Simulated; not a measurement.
## Energy from pressure between two volumes: NaCl (I4mm, 2 atoms in the cell)

```yaml
crystal:
  lattice:
    - [0.00000, 2.82846, 2.82846]
    - [2.82846, 0.00000, 2.82846]
    - [2.82846, 2.82846, 0.00000]
  atoms:
    - { symbol: Na, position: [0.00884, 0.00884, 0.99116] }
    - { symbol: Cl, position: [0.50000, 0.50000, 0.50000] }
```

Level of theory: PBE (plane waves, PAW).

Settings: basis.ecutwfc = 1010 eV; kpoints.mp_grid.grid = 8 8 8; hamiltonian.xc = pbe; hamiltonian.pseudopotentials = {kind: paw} (the program's default PAW files); scf.occupations.method = fermi_dirac; scf.occupations.width = 0.01 eV. This cutoff ends a ladder whose last two steps agree within 1 meV/atom.

The second cell is the first with its lattice scaled by 0.98, at the same fractional positions.

The starting cell has typed, rounded lattice constants, without a prior relaxation at this level. Its lattice was rescaled by up to half a per cent. One atom was moved a little off its site on purpose. The program's pressure includes its estimate of the finite-basis (Pulay) stress.

| cell | volume (Å³/atom) | pressure (GPa) | F less the first cell's (meV/atom) |
|---|---|---|---|
| first | 22.6282 | 0.54 | 0.00 |
| second | 21.2975 | 2.35 | ? |

Task: Estimate the energy of the second cell from the pressures, and the bulk modulus between the two volumes.

Result: With P = −dF/dV, the trapezoid gives ΔF ≈ −(P₁ + P₂)/2 · ΔV = −(1.445 GPa) · (-1.3307 Å³) = 12.00 meV/atom (1 eV/Å³ = 160.22 GPa). The modulus at fixed fractional positions is B = −ΔP/Δln V = 30 GPa, a mean over the interval; zero pressure lies outside it, so this is not the modulus at equilibrium. P(V) is curved, so the trapezoid lies high by about |ΔV|³·B·(1 + B′)/(12·V̄²) = 0.38 meV/atom for an assumed B′ = 4, which leaves 11.62 meV/atom. The runs gave 11.60 meV/atom, a miss of 0.02 meV/atom. Cases were kept where this miss is small, so the page shows the method and is no test of it.

Left out of this page: 15 runs of the series outside the window shown, repeating another row's setting, or not comparable.

Keys are those of the program.
